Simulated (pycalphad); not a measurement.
## Effect of Ta content in Al-Ta

Computed with pycalphad from the COST 507 light-alloy database (1999), at 1 atm. These are 1990s assessments: newer ones move some temperatures and phases. Phase fractions are per mole of atoms.

| alloy | liquidus (°C) | first solid | solidus (°C) | phases at 477 °C |
|---|---|---|---|---|
| Al-0.27Ta (at.%) | ? | AL3M_D022 | 661 | ? |
| Al-0.83Ta (at.%) | 1144 | AL3M_D022 | 661 | fcc 0.97, AL3M_D022 0.03 |
| Al-1.1Ta (at.%) | 1186 | AL3M_D022 | 661 | fcc 0.96, AL3M_D022 0.04 |
| Al-1.65Ta (at.%) | 1249 | AL3M_D022 | 661 | fcc 0.93, AL3M_D022 0.07 |

### Question
What belongs in the gaps?

### Answer

- Al-0.27Ta (at.%), liquidus (°C): 994
- Al-0.27Ta (at.%), phases at 477 °C: fcc 0.99, AL3M_D022 0.01

Database names, with the compositions (at.%) that they take in these runs: AL3M_D022: Al 75 Ta 25.
